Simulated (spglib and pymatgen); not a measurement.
## Dy5Bi3 in Pnma

```cif
data_Bi12Dy20
_chemical_formula_sum 'Dy20 Bi12'
_space_group_name_H-M_alt 'Pnma'
_space_group_IT_number 62
_space_group_name_Hall '-P 2ac 2n'
_cell_length_a 8.23637
_cell_length_b 9.46109
_cell_length_c 12.03281
_cell_angle_alpha 90.000
_cell_angle_beta 90.000
_cell_angle_gamma 90.000
loop_
_atom_site_label
_atom_site_type_symbol
_atom_site_symmetry_multiplicity
_atom_site_Wyckoff_symbol
_atom_site_fract_x
_atom_site_fract_y
_atom_site_fract_z
_atom_site_occupancy
Dy1 Dy 4 c 0.14502 0.25000 0.71469 1
Dy2 Dy 8 d 0.19398 0.56364 0.44100 1
Dy3 Dy 4 c 0.47529 0.25000 0.48822 1
Dy4 Dy 4 c 0.31481 0.25000 0.21849 1
Bi1 Bi 4 c 0.09125 0.25000 0.45821 1
Bi2 Bi 8 d 0.06626 0.50430 0.17397 1
```

**Question.** How many optical modes are there at Γ, of which symmetry, and which show in IR and Raman spectra?

**Answer.** Point group mmm, 32 atoms in the primitive cell, 96 modes. Γ = 14Ag + 10B1g + 14B2g + 10B3g + 10Au + 14B1u + 10B2u + 14B3u. Acoustic: B1u + B2u + B3u. IR active: 13B1u + 9B2u + 13B3u. Raman active: 14Ag + 10B1g + 14B2g + 10B3g. Silent: 10Au. (Labels as in phonopy's character tables, standard setting.)

**Question.** Can this crystal be polar, piezoelectric or chiral, and how many independent tensor components has it?

**Answer.** 
```
Quantity                                                                                Value
------------------------  -------------------------------------------------------------------
Point group                                                                               mmm
Centre of inversion                                                                       yes
Chiral (Sohncke) group                                                                     no
Spontaneous polarisation                                                            forbidden
Dielectric tensor                                       3 independent; non-zero ε11, ε22, ε33
Piezoelectric tensor                                                                 all zero
Elastic tensor            9 independent; non-zero C11, C12, C13, C22, C23, C33, C44, C55, C66
```

(Cartesian frame: a along x, b in the xy plane; Voigt indices.)

Structure: Materials Project mp-31464, relaxed with DFT. Worked out with spglib and pymatgen to 0.01 Å.
